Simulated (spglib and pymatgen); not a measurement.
## YMgCu: a form to analyse

A powder of YMgCu is hexagonal.

Simulated powder pattern, Mo Kα, λ = 0.71073 Å (kinematic, ideal powder, no thermal factors, no anomalous dispersion; the 18 strongest lines at most, above 1 %, up to 2θ = 45°):

```csv
2θ (°),I/Imax (%)
10.95,24
12.65,18
15.01,79
16.30,100
16.76,28
19.03,30
19.68,24
20.54,24
22.01,11
22.92,18
25.15,24
26.63,15
28.14,18
29.69,27
30.97,14
33.00,8.0
33.63,11
33.66,12
```

Q: What lattice and cell parameters give these lines?

A: Centring P, a = b = 7.447 Å, c = 3.986 Å, α = β = 90.00°, γ = 120.00°. Lines: 10.95° (1 1 -2 0), 12.65° (2 0 -2 0), 15.01° (1 1 -2 1), 16.30° (2 0 -2 1), 16.76° (2 1 -3 0), 19.03° (3 0 -3 0), 19.68° (2 1 -3 1), 20.54° (0002), 22.01° (2 2 -4 0), 22.92° (3 1 -4 0), 25.15° (3 1 -4 1), 26.63° (2 1 -3 2), 28.14° (3 0 -3 2), 29.69° (3 2 -5 1), 30.97° (3 1 -4 2), 33.00° (1 1 -2 3), 33.63° (2 0 -2 3), 33.66° (5 0 -5 1). The structure behind the pattern has space group P-62m (No. 189); the lines alone need not fix it.

The structure is the DFT-relaxed one (GGA, GGA+U or r2SCAN) of Materials Project entry mp-13171. By spglib and pymatgen, symprec 0.01 Å.
